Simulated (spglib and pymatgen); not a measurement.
```cif
data_H24Cs8In4Na4
_chemical_formula_sum 'Cs8 Na4 In4 H24'
_space_group_name_H-M_alt 'Fm-3m'
_space_group_IT_number 225
_space_group_name_Hall '-F 4 2 3'
_cell_length_a 8.85534
_cell_length_b 8.85534
_cell_length_c 8.85534
_cell_angle_alpha 90.000
_cell_angle_beta 90.000
_cell_angle_gamma 90.000
loop_
_atom_site_label
_atom_site_type_symbol
_atom_site_symmetry_multiplicity
_atom_site_Wyckoff_symbol
_atom_site_fract_x
_atom_site_fract_y
_atom_site_fract_z
_atom_site_occupancy
Cs1 Cs 8 c 0.25000 0.25000 0.25000 1
Na1 Na 4 b 0.50000 0.50000 0.50000 1
In1 In 4 a 0.00000 0.00000 0.00000 1
H1 H 24 e 0.00000 0.00000 0.22302 1
```

**Question.** Do the factor-group analysis of the Γ-point phonons.

**Answer.** Point group m-3m, 10 atoms in the primitive cell, 30 modes. Γ = A1g + Eg + T1g + 2T2g + 5T1u + T2u. Acoustic: T1u. IR active: 4T1u. Raman active: A1g + Eg + 2T2g. Silent: T1g + T2u. (Labels as in phonopy's character tables, standard setting.)

**Question.** Can this crystal be polar, piezoelectric or chiral, and how many independent tensor components has it?

**Answer.** 
```
Property                                                                               Result
------------------------  -------------------------------------------------------------------
Point group                                                                              m-3m
Centre of inversion                                                                       yes
Chiral (Sohncke) group                                                                     no
Spontaneous polarisation                                                            forbidden
Dielectric tensor                                       1 independent; non-zero ε11, ε22, ε33
Piezoelectric tensor                                                                 all zero
Elastic tensor            3 independent; non-zero C11, C12, C13, C22, C23, C33, C44, C55, C66
```

(Cartesian frame: a along x, b in the xy plane; Voigt indices.)

Coordinates from mp-989610 of the Materials Project (computed, not measured). By spglib and pymatgen, symprec 0.01 Å.
